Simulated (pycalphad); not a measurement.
All values are pycalphad results on the COST 507 light-alloy database (1999) (1 atm), not direct measurements. These are 1990s assessments: newer ones move some temperatures and phases. Kinetics are ignored, which matters at the lower temperatures.

Molar enthalpy of Mg-1.252Cu-8.51Zn (wt.%) in equilibrium (SER reference):

```json
[
 {"T (°C)": "777", "H (kJ/mol)": "29.76", "phases": "LIQUID"},
 {"T (°C)": "737", "H (kJ/mol)": "28.37", "phases": "LIQUID"},
 {"T (°C)": "697", "H (kJ/mol)": "26.99", "phases": "LIQUID"},
 {"T (°C)": "657", "H (kJ/mol)": "25.59", "phases": "LIQUID"},
 {"T (°C)": "637", "H (kJ/mol)": "24.90", "phases": "LIQUID"},
 {"T (°C)": "617", "H (kJ/mol)": "23.71", "phases": "LIQUID + HCP_A3"},
 {"T (°C)": "577", "H (kJ/mol)": "17.95", "phases": "HCP_A3 + LIQUID"},
 {"T (°C)": "537", "H (kJ/mol)": "15.43", "phases": "HCP_A3 + LIQUID"},
 {"T (°C)": "497", "H (kJ/mol)": "13.65", "phases": "HCP_A3 + LIQUID"},
 {"T (°C)": "457", "H (kJ/mol)": "12.14", "phases": "HCP_A3 + LIQUID"},
 {"T (°C)": "417", "H (kJ/mol)": "10.36", "phases": "HCP_A3 + LIQUID + LAVES_C15"},
 {"T (°C)": "397", "H (kJ/mol)": "9.56", "phases": "HCP_A3 + LAVES_C36 + LAVES_C15"},
 {"T (°C)": "377", "H (kJ/mol)": "8.95", "phases": "HCP_A3 + LAVES_C36"},
 {"T (°C)": "337", "H (kJ/mol)": "7.78", "phases": "HCP_A3 + LAVES_C36"},
 {"T (°C)": "297", "H (kJ/mol)": "6.62", "phases": "HCP_A3 + LAVES_C36"},
 {"T (°C)": "257", "H (kJ/mol)": "5.48", "phases": "HCP_A3 + LAVES_C36"},
 {"T (°C)": "217", "H (kJ/mol)": "4.34", "phases": "HCP_A3 + LAVES_C36 + MGZN"},
 {"T (°C)": "177", "H (kJ/mol)": "3.22", "phases": "HCP_A3 + MGZN + LAVES_C36"},
 {"T (°C)": "137", "H (kJ/mol)": "2.13", "phases": "HCP_A3 + MGZN + LAVES_C36"},
 {"T (°C)": "97", "H (kJ/mol)": "1.06", "phases": "HCP_A3 + MGZN + LAVES_C36"}
]
```

Cooling from 637 °C to 397 °C, across the freezing range, releases 15.3 kJ/mol, or 593 J/g. The slope is 35 J/(mol K) in the liquid and 30 J/(mol K) just below the solidus, where it includes any heat of precipitation. Liquidus 619 °C, solidus 405 °C. Changes were sought between steps of 20 K, so a narrower field can be missed.

Database names, with the compositions (at.%) that they take in these runs: LAVES_C15: Zn 44 Mg 34 Cu 22; LAVES_C36: Zn 49-54 Mg 33 Cu 13-17; MGZN: Mg 48 Zn 46 Cu 6. HCP_A3 is hcp.
